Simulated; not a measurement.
A run for the program: R-B3LYP/def2-TZVPP on C2H8BN (SMILES BN(C)C), a point of a torsion scan.

Input for the program:
```yaml
crystal:
  periodic: [false, false, false]
  atoms:
    - {symbol: B, position_ang: [-0.84134112, 1.22226509, 0.58342799]}
    - {symbol: N, position_ang: [-0.30234388, 0.12941718, -0.05861305]}
    - {symbol: C, position_ang: [0.54918984, -0.84942247, 0.57735446]}
    - {symbol: C, position_ang: [-0.51719423, -0.18254590, -1.45300595]}
    - {symbol: H, position_ang: [-1.52205297, 1.96250496, -0.01818030]}
    - {symbol: H, position_ang: [-0.60937479, 1.39176567, 1.71951573]}
    - {symbol: H, position_ang: [0.10059699, -1.84696247, 0.51792801]}
    - {symbol: H, position_ang: [0.69432614, -0.59172713, 1.62257252]}
    - {symbol: H, position_ang: [1.52622420, -0.88886328, 0.08373063]}
    - {symbol: H, position_ang: [-1.15922264, 0.56732547, -1.90634266]}
    - {symbol: H, position_ang: [0.43518462, -0.20648029, -1.99356871]}
    - {symbol: H, position_ang: [-0.99040876, -1.16465308, -1.55958310]}
basis:
  gaussian:
    orbitals: def2-TZVPP
hamiltonian:
  xc: {name: B3LYP}
scf: {lower_state_search: off}
```

Program output:

```
WARN dft: RAYON_NUM_THREADS=1 ignored (pool sized by the plan → 1); use --threads N
Functional definition: B3LYP
these checks for a lower state are left out or cut short: stability, starts, cluster_reference, orbital_swaps, neighbouring_geometries, increment
integrals: 0.13 GiB planned
1156 factors; their error is unknown
mean field: 1.29 GiB planned
mean field evaluation 1: about -4364.1014 eV, gradient 6.4e1 eV
mean field evaluation 2: about -4351.3773 eV, gradient 9.6e1 eV
mean field evaluation 4: about -4373.4707 eV, gradient 4.7e0 eV
mean field evaluation 8: about -4373.5136 eV, gradient 2.9e-2 eV
mean field evaluation 16: about -4373.5006 eV, gradient 3.8e-5 eV
mean field -4373.50062073 eV, -160.7231833465 hartree, gradient 4.4e-6 eV, S^2 0.000000; 0 other end points of the search recorded, 0 dependent functions left out
reference -4373.50090486 eV, -160.7231937882 hartree; 16, 16 occupied and 220, 220 virtual orbitals, 1156 factors
Total energy: -4373.50090486 eV, -160.7231937882 hartree
Checks for a lower state left out: stability, starts, cluster_reference, orbital_swaps, neighbouring_geometries, increment
```

Self-consistency was reached.

Cost: around 2.9 core-seconds (rough).
